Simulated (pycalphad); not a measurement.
**Effect of Ni content in Cu-Ni**

All values are pycalphad results on the COST 507 light-alloy database (1999) (1 atm), not direct measurements. These are 1990s assessments: newer ones move some temperatures and phases. Amounts are mole fractions of atoms.

Problem. One of these alloys has its liquidus at 1291 °C, its solidus at 1240 °C, and holds fcc 1.00 at 577 °C. Which?
(A) Cu-21.82Ni (at.%)
(B) Cu-43.65Ni (at.%)
(C) Cu-87.3Ni (at.%)

Solution. B, Cu-43.65Ni (at.%). The others: Cu-21.82Ni (at.%), liquidus 1203, solidus 1166; Cu-87.3Ni (at.%), liquidus 1418, solidus 1406
